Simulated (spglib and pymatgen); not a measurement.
## TbAlCu$_{4}$ structure problem

```
CELL_PARAMETERS angstrom
      5.18313     0.00000     0.00000
     -2.59156     4.48872     0.00000
      0.00000     0.00000     4.03477
ATOMIC_POSITIONS crystal
  Tb 0.00000 0.00000 0.00000
  Al 0.33333 0.66667 0.00000
  Cu 0.66667 0.33333 0.00000
  Cu 0.50105 0.00210 0.50000
  Cu 0.50105 0.49895 0.50000
  Cu 0.99790 0.49895 0.50000
```

### Question
Give it as an XYZ file.

### Answer

```xyz
6
Lattice="5.1831 0.0000 0.0000 -2.5916 4.4887 0.0000 0.0000 0.0000 4.0348" Properties=species:S:1:pos:R:3 pbc="T T T"
Tb     0.0000     0.0000     0.0000
Al     0.0000     2.9925     0.0000
Cu     2.5916     1.4962     0.0000
Cu     2.5916     0.0094     2.0174
Cu     1.3039     2.2396     2.0174
Cu     3.8792     2.2396     2.0174
```

Structure: Materials Project mp-1217579, relaxed with DFT. Analysis: spglib and pymatgen, 0.01 Å.
